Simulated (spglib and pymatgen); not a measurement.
Space group I4/m (No. 87); a = b = 5.621 Å, c = 8.036 Å, α = β = γ = 90.00°

```tsv
atom	site	symmetry	x	y	z
Sr	4d	-4..	0.0000	0.5000	0.2500
Mg	2b	4/m..	0.0000	0.0000	0.5000
Re	2a	4/m..	0.0000	0.0000	0.0000
O	4e	4..	0.0000	0.0000	0.2424
O	8h	m..	0.2090	0.2738	0.0000
```

Task: Generate every atomic position in the conventional cell.

Result: 20 atoms, in fractional coordinates:

```json
[
 {"atom": "Sr", "x": "0.0000", "y": "0.5000", "z": "0.2500"},
 {"atom": "Sr", "x": "0.0000", "y": "0.5000", "z": "0.7500"},
 {"atom": "Sr", "x": "0.5000", "y": "0.0000", "z": "0.2500"},
 {"atom": "Sr", "x": "0.5000", "y": "0.0000", "z": "0.7500"},
 {"atom": "Mg", "x": "0.0000", "y": "0.0000", "z": "0.5000"},
 {"atom": "Mg", "x": "0.5000", "y": "0.5000", "z": "0.0000"},
 {"atom": "Re", "x": "0.0000", "y": "0.0000", "z": "0.0000"},
 {"atom": "Re", "x": "0.5000", "y": "0.5000", "z": "0.5000"},
 {"atom": "O", "x": "0.0000", "y": "0.0000", "z": "0.2424"},
 {"atom": "O", "x": "0.0000", "y": "0.0000", "z": "0.7576"},
 {"atom": "O", "x": "0.5000", "y": "0.5000", "z": "0.2576"},
 {"atom": "O", "x": "0.5000", "y": "0.5000", "z": "0.7424"},
 {"atom": "O", "x": "0.2090", "y": "0.2738", "z": "0.0000"},
 {"atom": "O", "x": "0.2262", "y": "0.7090", "z": "0.5000"},
 {"atom": "O", "x": "0.2738", "y": "0.7910", "z": "0.0000"},
 {"atom": "O", "x": "0.2910", "y": "0.2262", "z": "0.5000"},
 {"atom": "O", "x": "0.7090", "y": "0.7738", "z": "0.5000"},
 {"atom": "O", "x": "0.7262", "y": "0.2090", "z": "0.0000"},
 {"atom": "O", "x": "0.7738", "y": "0.2910", "z": "0.5000"},
 {"atom": "O", "x": "0.7910", "y": "0.7262", "z": "0.0000"}
]
```

Coordinates from mp-1078868 of the Materials Project (computed, not measured). Worked out with spglib and pymatgen to 0.01 Å.
